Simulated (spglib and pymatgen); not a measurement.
Film: ZrCrF6, Fm-3m (No. 225), a = b = c = 8.3176 Å, α = β = γ = 90.00°.

Substrate: Pt, Fm-3m (No. 225), a = b = c = 3.9432 Å, α = β = γ = 90.00°; face (001).

Q: How well do low-index faces of ZrCrF6 match Pt (001)? Give a small common cell within about 3 % in length and 1 % in angle.

A: This is not unique; one that fits is lattice matching after Zur and McGill, cells up to 250 Å², about 3 % in length and 1 % in angle, strain as put on the film; geometry alone, chemistry at the interface ignored.

```csv
film face,film meshes,substrate meshes,area (Å²),side 1 (Å),side 2 (Å),angle (°),strain 1 (%),strain 2 (%)
(001),2,9,70.0,8.36,8.36,90.0,+0.6,+0.6
(110),none,–,–,–,–,–,–,–
(111),none,–,–,–,–,–,–,–
(211),none,–,–,–,–,–,–,–
```

Pt: The structure is the DFT-relaxed one (GGA, GGA+U or r2SCAN) of Materials Project entry mp-126.

Structure: Materials Project mp-555506, relaxed with DFT. By spglib and pymatgen, symprec 0.01 Å.
